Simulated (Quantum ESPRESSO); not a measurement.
# Predicting one run from its neighbours: the energy against the cutoff, NaCl (I4mm, 2 atoms in the cell)

```
NaCl
1.0
    0.00000     2.82846     2.82846
    2.82846     0.00000     2.82846
    2.82846     2.82846     0.00000
Na Cl
1 1
Cartesian
  0.00000   0.00000   0.05000
  2.82846   2.82846   2.82846
```

Method of the run: PBE, SSSP 1.1.2 efficiency (PBE) pseudopotentials (plane waves; Quantum ESPRESSO).

Base settings: ecutwfc = 40 Ry; ecutrho = 320 Ry; occupations = smearing; smearing = fermi-dirac; degauss = 0.000734986 Ry; potentials = {Na: na_pbe_v1.5.uspp.F.UPF, Cl: cl_pbe_v1.4.uspp.F.UPF}; K_POINTS = automatic 3 3 3 0 0 0; conv_thr = 1e-08 Ry; mixing_beta = 0.5.

The last step of the ladder, which sets the zero, is ecutwfc = 96 Ry.

The starting cell has typed, rounded lattice constants, without a prior relaxation at this level. Its lattice was rescaled by up to half a per cent. One atom was moved a little off its site on purpose.

An empirical form for the window shown: the miss falls exponentially with the largest wave vector, which goes as √cutoff: ln(ΔF) = a + b·√cutoff.

| ecutwfc | √cutoff (√Ry) | F less the last step's (meV/atom) | ln of it |
|---|---|---|---|
| 22 Ry | 4.690 | 1332.68 | 7.195 |
| 24 Ry | 4.899 | ? | ? |
| 28 Ry | 5.292 | 143.46 | 4.966 |
| 32 Ry | 5.657 | 24.25 | 3.188 |
| 36 Ry | 6.000 | 4.99 | 1.607 |

### Question
Fit the line to the 4 rows given and predict the withheld one.

### Answer
Means: x̄ = 5.4097, ȳ = 4.2390. Σ(x − x̄)(y − ȳ) = -4.027 and Σ(x − x̄)² = 0.9414, so b = -4.277 and a = ȳ − b·x̄ = 27.376; ΔF halves for each 0.16 in √cutoff. The largest residual of the fitted rows is 0.22. At x = 4.899 the line gives 6.423, that is 616 meV/atom. The run gave 649.63 meV/atom, a miss of 33.63 meV/atom (5 %). The table is a window of a longer ladder. The rows were chosen because the form fits them, the withheld one included, so this shows the method and is no test of the form.

Left out of this page: 10 runs of the series outside the window shown, repeating another row's setting, or not comparable.
